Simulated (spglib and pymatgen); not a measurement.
Space group P2₁/m (No. 11); a = 4.888 Å, b = 7.306 Å, c = 6.778 Å, α = γ = 90.00°, β = 93.90°

```
atom  site  symmetry       x       y       z
----  ----  --------  ------  ------  ------
Ta      2e         m  0.4636  0.2500  0.7839
Pb      2e         m  0.0192  0.2500  0.3159
F       2e         m  0.6352  0.2500  0.0564
F       4f         1  0.3225  0.5299  0.2090
F       4f         1  0.1976  0.0761  0.6406
F       2e         m  0.5932  0.2500  0.5108
F       2e         m  0.1572  0.2500  0.9488
```

Task: Which lines does a powder of this crystal give with neutron radiation (λ = 1.5401 Å)?

Result: Simulated powder pattern, neutron, λ = 1.5401 Å (kinematic, ideal powder, no thermal factors, coherent scattering alone; the 30 strongest lines at most, above 1 %, up to 2θ = 90°):

```tsv
2θ (°)	I/Imax (%)	hkl
24.34	45	(020)
24.92	55	(-1 1 1)
26.22	48	(111)
38.89	58	(210)
39.28	37	(031)
39.89	100	(-1 2 2)
44.00	72	(131)
44.63	77	(220)
44.83	65	(-1 1 3)
45.41	99	(103)
45.87	30	(032)
46.04	63	(-2 1 2)
47.47	64	(221)
49.87	66	(040)
50.46	41	(132)
51.13	28	(-2 2 2)
53.96	31	(222)
56.30	48	(-1 0 4)
58.91	33	(-2 3 2)
59.86	25	(133)
60.77	36	(311)
69.72	46	(143)
73.93	40	(-3 3 2)
75.82	37	(250)
76.27	26	(-1 2 5)
78.46	37	(060)
79.35	29	(323)
79.87	53	(-1 5 3)
80.99	35	(401)
81.58	28	(234)+(153)
```

The structure is the DFT-relaxed one (GGA, GGA+U or r2SCAN) of Materials Project entry mp-557163. (spglib and pymatgen; tolerance 0.01 Å.)
